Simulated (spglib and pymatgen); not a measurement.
## DyGa2Ni: a form to analyse

```
CELL_PARAMETERS angstrom
      2.03202    -5.05196     0.00000
      2.03202     5.05196     0.00000
      0.00000     0.00000     6.60775
ATOMIC_POSITIONS crystal
  Dy 0.56889 0.43111 0.25000
  Dy 0.43111 0.56889 0.75000
  Ga 0.85145 0.14855 0.44565
  Ga 0.14855 0.85145 0.55435
  Ga 0.14855 0.85145 0.94565
  Ga 0.85145 0.14855 0.05435
  Ni 0.28906 0.71094 0.25000
  Ni 0.71094 0.28906 0.75000
```

### Question
Give the reciprocal lattice vectors (with 2π) and the volume of the Brillouin zone.

### Answer
rows in 1/Å:
```
 1.5460  -0.6219   0.0000
 1.5460   0.6219   0.0000
 0.0000   0.0000   0.9509
```

Zone volume 1.828 Å⁻³.

### Question
Reduce the Γ-centred 6×6×4 Monkhorst–Pack mesh by symmetry and time reversal: how many points are left?

### Answer
39 of 144.

Structure: Materials Project mp-1095135, relaxed with DFT. Analysis: spglib and pymatgen, 0.01 Å.
